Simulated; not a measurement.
Band structure of MgCd₅ (P1, 6 atoms in the cell).

```
CELL_PARAMETERS angstrom
      3.12352     0.00000     0.00000
     -1.56176     2.70505     0.00000
      0.00000     0.00000    15.18262
ATOMIC_POSITIONS crystal
  Mg 0.97789 0.96856 0.99849
  Cd 0.67434 0.31662 0.83049
  Cd 0.67247 0.33080 0.16705
  Cd 0.02384 0.06043 0.66709
  Cd 0.97372 0.98506 0.33114
  Cd 0.67774 0.33853 0.50574
```

Level of theory: LDA (PW92), PAW files made with PBE (plane waves).

Settings: kpoints.mp_grid.grid = 6 6 1; hamiltonian.xc = lda; hamiltonian.pseudopotentials = {kind: paw} (the program's default PAW files); scf.occupations.method = fermi_dirac; scf.occupations.width = 0.0037 Ry; kpoints.band_path.npoints = 8.

The starting cell comes from a database of computed structures (which also holds hypothetical and non-ambient phases and stackings), without a prior relaxation at this level. Its atoms were displaced at random from the sites of space group no. 187.

Levels in eV from the Fermi level, bands 52 to 59:
```json
[
 {"point": "Γ", "52": "-7.70", "53": "-5.71", "54": "-5.47", "55": "-2.32", "56": "-1.31", "57": "2.92", "58": "3.57", "59": "8.90"},
 {"point": "M", "52": "-2.24", "53": "-2.16", "54": "-2.07", "55": "-1.88", "56": "-0.13", "57": "0.27", "58": "0.42", "59": "0.75"},
 {"point": "K", "52": "-0.53", "53": "-0.42", "54": "-0.39", "55": "-0.29", "56": "0.11", "57": "0.39", "58": "0.50", "59": "1.50"},
 {"point": "A", "52": "-7.20", "53": "-6.68", "54": "-3.97", "55": "-3.86", "56": "0.47", "57": "0.74", "58": "5.85", "59": "6.45"},
 {"point": "L", "52": "-2.54", "53": "-2.40", "54": "-1.75", "55": "-1.60", "56": "-0.67", "57": "-0.18", "58": "1.29", "59": "1.71"},
 {"point": "H", "52": "-0.81", "53": "-0.52", "54": "-0.24", "55": "-0.11", "56": "0.23", "57": "0.43", "58": "0.57", "59": "1.32"}
]
```

Bands cross the Fermi level along this path, so the cell is metallic at this level.

Keys are those of the program.
